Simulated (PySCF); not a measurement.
Gas-phase reaction: 3 InF + 6 H → InF3 + 2 InH3

Method: PySCF energies (xtb for GFN2) plus ideal-gas RRHO corrections (1 bar). † marks an energy on the PBE0/def2-TZVP geometry and frequencies; other levels use their own. MP2 freezes the core. Open shells (unrestricted): H (multiplicity 2); the rest are closed-shell singlets. GFN2 has no spin-polarisation term. In: scalar-relativistic def2 core potential, no spin-orbit coupling. InH3: computed as isolated molecules; such fragments, hydroxides, amides, oligomers or adducts are transient or little studied in the gas. MP2 isn't extrapolated to the basis-set limit; its ΔH°(298 K) is -936.8 kJ in def2-SVP and -904.6 kJ in def2-TZVPP. The harmonic model lacks anharmonicity and excited electronic states, which grow with temperature; levels with a mode under 35 cm⁻¹ are left out.

ΔH° and ΔS° at 298 K: BLYP/def2-TZVP† -886 kJ, -629 J/K; GFN2-xTB -834 kJ, -614 J/K; HF/def2-TZVP† -722 kJ, -629 J/K; M06-2X/def2-TZVP† -965 kJ, -629 J/K; MP2/def2-SVP† -937 kJ, -629 J/K; LDA/def2-TZVP† -1113 kJ, -629 J/K.

### Question
With the heat capacities included, give log10 K (1 bar) at 500, 1000, 1200, 1800, 2500 K from BLYP/def2-TZVP†, GFN2-xTB, HF/def2-TZVP†, M06-2X/def2-TZVP†, MP2/def2-SVP†, LDA/def2-TZVP†.

### Answer
```csv
T (K),BLYP/def2-TZVP†,GFN2-xTB,HF/def2-TZVP†,M06-2X/def2-TZVP†,MP2/def2-SVP†,LDA/def2-TZVP†
500,59.4,54.8,42.2,67.6,64.7,83.0
1000,12.2,10.5,3.6,16.3,14.9,24.0
1200,4.3,3.0,-2.9,7.7,6.5,14.1
1800,-8.9,-9.4,-13.7,-6.7,-7.5,-2.4
2500,-16.3,-16.3,-19.8,-14.7,-15.3,-11.6
```
